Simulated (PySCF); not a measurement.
Nb(S)(Cl)2(Me) (CH₃Cl₂NbS), SMILES [CH3][Nb](=[S])([Cl])[Cl], multiplicity 1.

Geometry optimised at B3LYP-D3(BJ)/def2-SVP. The multiplicity is an assumed one; no other spin state was optimised. The structure was generated by enumeration; whether it is a known compound was not checked. The def2 effective core potentials stand for the cores of Nb; spin–orbit coupling is left out.

These are TDA-PBE/def2-SVPD in PySCF 2.14.0 values and carry that method's errors.

Vertical excitations.  State labels are in the subgroup Cs.

```csv
state,symmetry,energy (eV),λ (nm),f,main pairs
S1,A',3.24,383,0.005,HOMO→LUMO 93 %
S2,A",3.27,379,0.000,"HOMO−1→LUMO 84 %, HOMO→LUMO+1 16 %"
S3,A",3.47,358,0.002,"HOMO→LUMO+1 83 %, HOMO−1→LUMO 16 %"
S4,A',3.88,319,0.008,"HOMO−1→LUMO+1 76 %, HOMO→LUMO+2 17 %"
S5,A",3.97,312,0.000,"HOMO−3→LUMO 81 %, HOMO−2→LUMO 18 %"
S6,A",4.04,307,0.001,"HOMO−2→LUMO 76 %, HOMO−3→LUMO 18 %"
S7,A',4.23,293,0.006,HOMO−2→LUMO+1 92 %
S8,A',4.38,283,0.002,HOMO−3→LUMO+1 87 %
S9,A",4.53,274,0.001,"HOMO−1→LUMO+2 73 %, HOMO→LUMO+3 19 %"
S10,A',4.56,272,0.003,HOMO−4→LUMO 92 %
T1,A',2.84,437,0,HOMO→LUMO 87 %
T2,A",3.04,407,0,"HOMO−1→LUMO 77 %, HOMO→LUMO+1 21 %"
T3,A',3.08,403,0,HOMO−1→LUMO+1 87 %
T4,A",3.21,386,0,"HOMO→LUMO+1 76 %, HOMO−1→LUMO 22 %"
```
Triplets are in the Tamm–Dancoff approximation.
